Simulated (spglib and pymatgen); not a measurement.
CdIn3Te4As structure problem

An unreduced description of a crystal follows.

```xyz
9
Lattice="9.5582 -0.0608 7.1640 0.0597 -7.0129 -7.1640 6.3382 7.0129 7.1640" Properties=species:S:1:pos:R:3 pbc="T T T"
As     9.5565    -3.0458     2.7750
Cd    11.0739     3.3239     7.8664
In     1.5115    -2.3251    -2.2971
In     4.7299     2.0250     3.4756
In     7.9986    -0.9939     2.1195
Te     6.4136    -0.1570     4.3668
Te     9.3961     2.4498     5.6814
Te     3.2489     1.1550     1.2211
Te     6.2990    -1.4234    -0.1178
```

**Question.** Determine the space group and list the independent atoms.

**Answer.** Triclinic, point group 1, Pearson symbol aP9; the primitive cell holds 9 atoms. Sites, in one of the equivalent choices of origin:

Space group P1 (No. 1); a = 6.398 Å, b = 7.755 Å, c = 7.830 Å, α = 80.89°, β = 66.20°, γ = 65.81°

```
atom  site  symmetry       x       y       z
----  ----  --------  ------  ------  ------
Cd      1a         1  0.9895  0.0046  0.0089
In      1a         1  0.2117  0.3873  0.2067
In      1a         1  0.3945  0.8157  0.3960
In      1a         1  0.5984  0.1938  0.5902
Te      1a         1  0.9406  0.8784  0.7039
Te      1a         1  0.1318  0.3239  0.8944
Te      1a         1  0.3809  0.6900  0.0813
Te      1a         1  0.7489  0.5083  0.5204
As      1a         1  0.5537  0.0980  0.2982
```

Coordinates from mp-1226849 of the Materials Project (computed, not measured). Worked out with spglib and pymatgen to 0.01 Å.
